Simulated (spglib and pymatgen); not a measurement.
```yaml
crystal:
  lattice:
    - [10.24528, 0.00000, 0.00000]
    - [-5.12264, 8.87267, 0.00000]
    - [0.00000, 0.00000, 6.15305]
  atoms:
    - { symbol: La, position: [0.13650, 0.39337, 0.24887] }
    - { symbol: La, position: [0.74313, 0.13650, 0.74887] }
    - { symbol: La, position: [0.60663, 0.74313, 0.24887] }
    - { symbol: La, position: [0.86350, 0.60663, 0.74887] }
    - { symbol: La, position: [0.25687, 0.86350, 0.24887] }
    - { symbol: La, position: [0.39337, 0.25687, 0.74887] }
    - { symbol: Be, position: [0.33333, 0.66667, 0.66135] }
    - { symbol: Be, position: [0.66667, 0.33333, 0.16135] }
    - { symbol: In, position: [0.00000, 0.00000, 0.01481] }
    - { symbol: In, position: [0.00000, 0.00000, 0.51481] }
    - { symbol: S, position: [0.08163, 0.23820, 0.77013] }
    - { symbol: S, position: [0.84343, 0.08163, 0.27013] }
    - { symbol: S, position: [0.76180, 0.84343, 0.77013] }
    - { symbol: S, position: [0.91837, 0.76180, 0.27013] }
    - { symbol: S, position: [0.15657, 0.91837, 0.77013] }
    - { symbol: S, position: [0.23820, 0.15657, 0.27013] }
    - { symbol: S, position: [0.40520, 0.52005, 0.52957] }
    - { symbol: S, position: [0.88515, 0.40520, 0.02957] }
    - { symbol: S, position: [0.47995, 0.88515, 0.52957] }
    - { symbol: S, position: [0.59480, 0.47995, 0.02957] }
    - { symbol: S, position: [0.11485, 0.59480, 0.52957] }
    - { symbol: S, position: [0.52005, 0.11485, 0.02957] }
    - { symbol: S, position: [0.33333, 0.66667, 0.01010] }
    - { symbol: S, position: [0.66667, 0.33333, 0.51010] }
```

Problem. Convert this structure to an XYZ file.

Solution. 
```xyz
24
Lattice="10.2453 0.0000 0.0000 -5.1226 8.8727 0.0000 0.0000 0.0000 6.1531" Properties=species:S:1:pos:R:3 pbc="T T T"
La    -0.6166     3.4902     1.5313
La     6.9143     1.2111     4.6078
La     2.4083     6.5935     1.5313
La     5.7393     5.3824     4.6078
La    -1.7917     7.6616     1.5313
La     2.7143     2.2791     4.6078
Be     0.0000     5.9151     4.0693
Be     5.1226     2.9576     0.9928
In     0.0000     0.0000     0.0911
In     0.0000     0.0000     3.1677
S     -0.3839     2.1135     4.7386
S      8.2230     0.7243     1.6621
S      3.4843     7.4835     4.7386
S      5.5065     6.7592     1.6621
S     -3.1004     8.1484     4.7386
S      1.6384     1.3892     1.6621
S      1.4874     4.6142     3.2585
S      6.9929     3.5952     0.1819
S      0.3829     7.8536     3.2585
S      3.6353     4.2584     0.1819
S     -1.8703     5.2775     3.2585
S      4.7397     1.0190     0.1819
S      0.0000     5.9151     0.0621
S      5.1226     2.9576     3.1387
```

Structure: Materials Project mp-1192038, relaxed with DFT. (spglib and pymatgen; tolerance 0.01 Å.)
